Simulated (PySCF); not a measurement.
Gas-phase reaction: 2 C₂F₅ + 3 F₂ ⇌ 4 CF₄

Computed with PySCF and rigid-rotor harmonic-oscillator thermochemistry at 1 bar. † marks an energy on the PBE0/def2-TZVP geometry and frequencies; other levels use their own. 6-31G* has spherical d functions here. Open shells (unrestricted): C₂F₅ (multiplicity 2); the rest are closed-shell singlets. B3LYP is the form with VWN-RPA correlation. C₂F₅: computed as isolated molecules; such fragments, hydroxides, amides, oligomers or adducts are transient or little studied in the gas. The harmonic model lacks anharmonicity and excited electronic states, which grow with temperature; levels with a mode under 35 cm⁻¹ are left out. Internal rotation in C₂F₅ is treated as a harmonic vibration of one conformer, which makes the entropy rough.

ΔH° and ΔS° at 298 K: B3LYP/6-31G* -1919 kJ, -246 J/K; BLYP/def2-TZVP† -1777 kJ, -241 J/K; HF/def2-TZVP† -2042 kJ, -241 J/K; PBE0/def2-QZVP† -1937 kJ, -241 J/K; PBE0/def2-SVP† -2018 kJ, -241 J/K.

**Question.** With the heat capacities included, give log10 K (1 bar) at 500, 800, 1200, 1600, 2500 K from B3LYP/6-31G*, BLYP/def2-TZVP†, HF/def2-TZVP†, PBE0/def2-QZVP†, PBE0/def2-SVP†.

**Answer.** 
| T (K) | B3LYP/6-31G* | BLYP/def2-TZVP† | HF/def2-TZVP† | PBE0/def2-QZVP† | PBE0/def2-SVP† |
|---|---|---|---|---|---|
| 500 | 187.5 | 172.9 | 200.5 | 189.6 | 198.1 |
| 800 | 112.1 | 103.1 | 120.3 | 113.5 | 118.8 |
| 1200 | 70.1 | 64.2 | 75.7 | 71.2 | 74.7 |
| 1600 | 49.2 | 44.8 | 53.4 | 50.0 | 52.7 |
| 2500 | 26.5 | 23.8 | 29.3 | 27.2 | 28.9 |
